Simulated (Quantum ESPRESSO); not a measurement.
Troubleshooting Quantum ESPRESSO: a failed run on ZnO (P6_3mc, 8 atoms in the cell). The aim is a self-consistent single point with DFT, PBE, plane waves, PSlibrary PAW (PBE) pseudopotentials.

Cell that was meant: a = 3.1073 Å, b = 3.1073 Å, c = 10.1724 Å, α = 90.00°, β = 90.00°, γ = 120.00°.

Part of the input:

```fortran
O     0.0000000000    0.0000000000    0.8121600000
O     0.0000000000    0.0000000000    0.3121600000
O     0.6666666667    0.3333333333    0.5632900000
O1     0.3333333333    0.6666666667    0.0632900000
K_POINTS {automatic}
8 8 2  0 0 0
CELL_PARAMETERS {bohr}
```

Output (repeated stretches shortened):

```
     This program is part of the open-source Quantum ESPRESSO suite
     for quantum simulation of materials; please cite

 %%%%%%%%%%%%%%%%%%%%%%%%%%%%%%%%%%%%%%%%%%%%%%%%%%%%%%%%%%%%%%%%%%%%%%%%%%%%%%
     Error in routine read_cards (8):
     species O1 in ATOMIC_POSITIONS is nonexistent
 %%%%%%%%%%%%%%%%%%%%%%%%%%%%%%%%%%%%%%%%%%%%%%%%%%%%%%%%%%%%%%%%%%%%%%%%%%%%%%

     stopping ...
```

Problem. Read the log: what does the program object to, and what is the fix?

Solution. The fault is an atom label that is not in the list of species. Labels in the positions must match the species card. To fix it, correct the label. The program stopped before any SCF iteration.

An input that runs soundly differs in these lines (not the only fix; some lines may just follow from the change or write a value another way):
```diff
-O1     0.3333333333    0.6666666667    0.0632900000
+O     0.3333333333    0.6666666667    0.0632900000
```

With that input, the run converged in 14 iterations: free energy E − TS -15534.1790 eV; top of the valence band (on the code's own zero) 9.12 eV; gap on the k-point mesh 0.86 eV; pressure 25.04 GPa; largest force (vector length) 0.118 eV/Å (DFT, PBE, plane waves, PSlibrary PAW (PBE) pseudopotentials).

On the sound input: the starting cell was generated: these elements placed on a structure prototype, without a prior relaxation; it need not be a known phase or ordering of this composition. Its lattice was rescaled by a random factor within 2.5 % of one. With a pressure of about 25 GPa the cell is away from its equilibrium volume at this level.
